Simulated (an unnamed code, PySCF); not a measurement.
Gas-phase reaction in SMILES: Cl/C=C\Cl → Cl/[C]=C\Cl + H atom (the C-H bond breaks)

Wanted: bond dissociation energy (enthalpy at 298 K), in kcal/mol. Conventions: six Cartesian d functions in 6-31G* and its kin unless marked 5d; 6-311+G** with 5d, 6d on Na to Ar in the unnamed code; valence correlation only; LANL2DZ with its own core potentials from Na on; open shells spin-unrestricted; no dispersion term unless named; spin-orbit terms left out; non-relativistic. Ab initio and DFT rows: single points at B3LYP-D3(BJ) geometries (unnamed code), with unscaled harmonic terms from B3LYP/6-31G* (unnamed code) at its own minima. A UHF reference is markedly spin-contaminated in at least one set, which strains HF and MP2.

```json
[
 {"level": "HF/STO-3G", "program": "unnamed code", "bond dissociation energy (enthalpy at 298 K) (kcal/mol)": "102.0"},
 {"level": "HF/6-31G*", "program": "unnamed code", "bond dissociation energy (enthalpy at 298 K) (kcal/mol)": "83.3"},
 {"level": "HF/6-311+G**", "program": "unnamed code", "bond dissociation energy (enthalpy at 298 K) (kcal/mol)": "83.7"},
 {"level": "PBE/LANL2DZ", "program": "unnamed code", "bond dissociation energy (enthalpy at 298 K) (kcal/mol)": "109.3"},
 {"level": "B3LYP/STO-3G", "program": "unnamed code", "bond dissociation energy (enthalpy at 298 K) (kcal/mol)": "131.9"},
 {"level": "B3LYP/6-31+G*", "program": "unnamed code", "bond dissociation energy (enthalpy at 298 K) (kcal/mol)": "106.8"},
 {"level": "B3LYP/6-31G**", "program": "unnamed code", "bond dissociation energy (enthalpy at 298 K) (kcal/mol)": "108.0"},
 {"level": "MP2/6-311+G**", "program": "unnamed code", "bond dissociation energy (enthalpy at 298 K) (kcal/mol)": "113.0"},
 {"level": "B3PW91/6-31G* (5d)", "program": "PySCF", "bond dissociation energy (enthalpy at 298 K) (kcal/mol)": "106.2"},
 {"level": "PBE/def2-TZVPD", "program": "unnamed code", "bond dissociation energy (enthalpy at 298 K) (kcal/mol)": "103.1"},
 {"level": "PBE0/def2-TZVPD", "program": "unnamed code", "bond dissociation energy (enthalpy at 298 K) (kcal/mol)": "104.8"},
 {"level": "wB97M-V/def2-TZVPD", "program": "unnamed code", "bond dissociation energy (enthalpy at 298 K) (kcal/mol)": "109.6"}
]
```

No value to compare with is used here. The 9 habitual levels span 83.3 (HF/6-31G*) to 131.9 kcal/mol (B3LYP/STO-3G); wB97M-V/def2-TZVPD gives 109.6.

The levels are drawn from those run, B3LYP/6-31G* more often than the rest, none by its result; left out are runs that failed, that the program found above a lower state of the same kind, or whose <S^2> lies over 0.5 above the pure value.
